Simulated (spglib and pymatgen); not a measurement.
AlH6ClO4: one structure

An unreduced description of a crystal follows.

```
CELL_PARAMETERS angstrom
    -13.20006    -2.60354    -1.18376
      6.75405     2.44515    -3.64033
     -5.64604    -5.01274    -3.06790
ATOMIC_POSITIONS crystal
  Al 0.42244 0.66370 0.28998
  Al 0.82244 0.16370 0.78998
  Cl 0.21007 0.16370 0.78998
  Cl 0.03481 0.66370 0.28998
  H  0.76317 0.17073 0.31127
  H  0.37590 0.35260 0.41122
  H  0.43664 0.85260 0.91122
  H  0.78008 0.74773 0.70643
  H  0.86898 0.47480 0.66874
  H  0.46480 0.07967 0.37353
  H  0.48171 0.65667 0.76869
  H  0.11250 0.57967 0.87353
  H  0.13238 0.24773 0.20643
  H  0.27743 0.15667 0.26869
  H  0.96745 0.67073 0.81127
  H  0.80824 0.97480 0.16874
  O  0.84204 0.44904 0.81062
  O  0.69923 0.81313 0.86119
  O  0.57734 0.87836 0.76934
  O  0.54565 0.01427 0.21877
  O  0.12387 0.31313 0.36119
  O  0.12101 0.51427 0.71877
  O  0.40284 0.37836 0.26934
  O  0.66754 0.94904 0.31062
```

### Question
Determine the space group and list the independent atoms.

### Answer
Monoclinic, point group 2/m, Pearson symbol mS48; the primitive cell holds 24 atoms. Sites, in one of the equivalent choices of origin:

Space group C2/c (No. 15); a = 8.773 Å, b = 13.506 Å, c = 5.224 Å, α = 90.00°, β = 124.14°, γ = 90.00°

```tsv
atom	site	symmetry	x	y	z
Al	4e	2	0.0000	0.0500	0.7500
H	8f	1	0.2498	0.0738	0.3336
H	8f	1	0.2358	0.3521	0.2287
H	8f	1	0.0949	0.2196	0.6288
Cl	4e	2	0.0000	0.3376	0.2500
O	8f	1	0.1397	0.0377	0.1788
O	8f	1	0.3470	0.3372	0.2294
```

Coordinates from mp-1190676 of the Materials Project (computed, not measured). Worked out with spglib and pymatgen to 0.01 Å.
